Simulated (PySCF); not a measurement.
Gas-phase reaction: 2 AlCl₃.NH₃ + 2 Al = 2 AlCl₃ + N₂ + 2 AlH₃

Method: PySCF energies (xtb for GFN2) plus ideal-gas RRHO corrections (1 bar). † marks an energy on the PBE0/def2-TZVP geometry and frequencies; other levels use their own. Open shells (unrestricted): Al (multiplicity 2); the rest are closed-shell singlets. GFN2 has no spin-polarisation term. Spin-orbit splitting is ignored; it lowers the true energy and changes the entropy of Al. Adducts (AlCl₃.NH₃) have no counterpoise correction, and HF, PBE, BLYP, B3LYP and PBE0 lack dispersion. AlH₃: computed as isolated molecules; such fragments, hydroxides, amides, oligomers or adducts are transient or little studied in the gas.

```tsv
level	ΔH°(298 K), kJ
BLYP/def2-TZVP†	-69
GFN2-xTB	?
M06-2X/def2-TZVP†	?
PBE/def2-SVP	20
LDA/def2-TZVP†	82
```

### Question
Fill in the missing entries.

### Answer

- GFN2-xTB, ΔH°(298 K), kJ: -597
- M06-2X/def2-TZVP†, ΔH°(298 K), kJ: 19
